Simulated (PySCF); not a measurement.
Gas-phase reaction: 2 C3H6 (propylene) + 3 C4H10 (isobutane) ⇌ 6 C3H7 (n-propyl)

Computed with PySCF and rigid-rotor harmonic-oscillator thermochemistry at 1 bar. The comparison is the NASA 1993 polynomial table, which mixes measured and estimated data. † marks an energy on the PBE0/def2-TZVP geometry and frequencies; other levels use their own. MP2 freezes the core. 6-31G* has spherical d functions here. Open shells (unrestricted): C3H7 (n-propyl) (multiplicity 2); the rest are closed-shell singlets. B3LYP is the form with VWN-RPA correlation. MP2 isn't extrapolated to the basis-set limit. The table's entry may be an old estimate for C3H7 (n-propyl) (not checked at source).

| level | ΔH°(298 K), kJ |
|---|---|
| table | 968.5 |
| B3LYP/6-31G* | ? |
| B3LYP/def2-TZVP† | 883.4 |
| HF/6-31G* | ? |
| M06-2X/def2-TZVP† | ? |
| MP2/def2-SVP† | 987.7 |
| PBE/def2-SVP | 924.2 |
| PBE0/def2-SVP† | ? |
| PBE0/def2-TZVP | 880.8 |
| LDA/def2-TZVP† | 1062.5 |
| ωB97M-V/def2-TZVP† | 959.7 |
| ωB97X-V/def2-TZVP† | 942.4 |

**Question.** What belongs in the gaps?

**Answer.** 
- B3LYP/6-31G*, ΔH°(298 K), kJ: 902.2
- HF/6-31G*, ΔH°(298 K), kJ: 597.5
- M06-2X/def2-TZVP†, ΔH°(298 K), kJ: 953.9
- PBE0/def2-SVP†, ΔH°(298 K), kJ: 891.4
